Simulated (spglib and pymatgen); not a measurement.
## C in C2/m

```cif
data_C4
_chemical_formula_sum 'C4'
_space_group_name_H-M_alt 'C2/m'
_space_group_IT_number 12
_space_group_name_Hall '-C 2y'
_cell_length_a 4.26352
_cell_length_b 2.47409
_cell_length_c 3.73813
_cell_angle_alpha 90.000
_cell_angle_beta 93.993
_cell_angle_gamma 90.000
loop_
_atom_site_label
_atom_site_type_symbol
_atom_site_symmetry_multiplicity
_atom_site_Wyckoff_symbol
_atom_site_fract_x
_atom_site_fract_y
_atom_site_fract_z
_atom_site_occupancy
C1 C 4 i 0.33382 0.50000 0.00009 1
```

Task: Decompose the zone-centre vibrations into irreducible representations and say which are IR or Raman active.

Result: Point group 2/m, 2 atoms in the primitive cell, 6 modes. Γ = 2Ag + Bg + Au + 2Bu. Acoustic: Au + 2Bu. IR active: none. Raman active: 2Ag + Bg. Silent: none. (Labels as in phonopy's character tables, standard setting.)

Task: Which tensor components does the point group allow?

Result: 
- Point group = 2/m
- Centre of inversion = yes
- Chiral (Sohncke) group = no
- Spontaneous polarisation = forbidden
- Dielectric tensor = 4 independent; non-zero ε11, ε22, ε33, ε13
- Piezoelectric tensor = all zero
- Elastic tensor = 13 independent; non-zero C11, C12, C13, C15, C22, C23, C25, C33, C35, C44, C46, C55, C66

(Cartesian frame: b along y, a along x; Voigt indices.)

The structure is the DFT-relaxed one (GGA, GGA+U or r2SCAN) of Materials Project entry mp-632329. Worked out with spglib and pymatgen to 0.01 Å.
